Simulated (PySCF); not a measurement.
Au(CNMe) (C2H3AuN), SMILES C[N+]#[C-]->[Au+], charge +1, multiplicity 1. The structure is a stationary point at PBE-D3(BJ)/def2-SVP. The multiplicity is an assumed one; other spin states were not compared. The isomer is the one that the SMILES or the coordinates give; other isomers of the formula were not compared. The def2 effective core potentials stand for the cores of Au; spin–orbit coupling is left out.

**Question.** Give the equilibrium geometry at PBE-D3(BJ)/def2-SVP (PySCF confirms it by a frequency run) as Cartesian coordinates in Å, and its point group. (Estimate from the structure and the level; the computed values follow.)

**Answer.** point group C3v.
```xyz
7

Au     0.0000     0.0000    -0.7382
C      0.0000     0.0000     3.7563
N      0.0000     0.0000     2.3404
C      0.0000     0.0000     1.1735
H     -0.9069    -0.5236     4.1194
H      0.0000     1.0472     4.1194
H      0.9069    -0.5236     4.1194
```
Charge +1, spin multiplicity 1.
